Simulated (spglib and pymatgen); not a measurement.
# Ho$_{5}$(SiSb)$_{2}$ in Cmce

Space group Cmce (No. 64); a = 14.9891 Å, b = 7.8032 Å, c = 7.8234 Å, α = 90.00°, β = 90.00°, γ = 90.00°

| atom | site | symmetry | x | y | z |
|---|---|---|---|---|---|
| Ho | 16g | 1 | 0.3745 | 0.3346 | 0.3346 |
| Ho | 4a | 2/m.. | 0.0000 | 0.0000 | 0.0000 |
| Si | 8f | m.. | 0.0000 | 0.1329 | 0.3685 |
| Sb | 8d | 2.. | 0.2052 | 0.0000 | 0.0000 |

Problem. Decompose the zone-centre vibrations into irreducible representations and say which are IR or Raman active.

Solution. Point group mmm, 18 atoms in the primitive cell, 54 modes. Γ = 6Ag + 6B1g + 6B2g + 6B3g + 6Au + 9B1u + 9B2u + 6B3u. Acoustic: B1u + B2u + B3u. IR active: 8B1u + 8B2u + 5B3u. Raman active: 6Ag + 6B1g + 6B2g + 6B3g. Silent: 6Au. (Labels as in phonopy's character tables, standard setting.)

Problem. State what symmetry allows for the dielectric, piezoelectric and elastic tensors.

Solution. 
- Point group = mmm
- Centre of inversion = yes
- Chiral (Sohncke) group = no
- Spontaneous polarisation = forbidden
- Dielectric tensor = 3 independent; non-zero ε11, ε22, ε33
- Piezoelectric tensor = all zero
- Elastic tensor = 9 independent; non-zero C11, C12, C13, C22, C23, C33, C44, C55, C66

(Cartesian frame: a along x, b in the xy plane; Voigt indices.)

Structure: Materials Project mp-1212206, relaxed with DFT. Worked out with spglib and pymatgen to 0.01 Å.
